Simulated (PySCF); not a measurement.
Gas-phase reaction: 2 C₃H₈ + C₂H₄ = 2 C₄H₁₀ (isobutane)

Energies from PySCF, thermal terms from the rigid-rotor harmonic-oscillator model, ideal gas at 1 bar. Table values come from the NASA 1993 polynomials. † marks an energy on the PBE0/def2-TZVP geometry and frequencies. All species are closed-shell singlets.

PBE/def2-TZVP† gives ΔH°(298 K) = -101.8 kJ.

Question: What does BLYP/def2-TZVP† give, and where does the table lie?

Answer: BLYP/def2-TZVP†: -63.2 kJ. Table: -113.1 kJ.
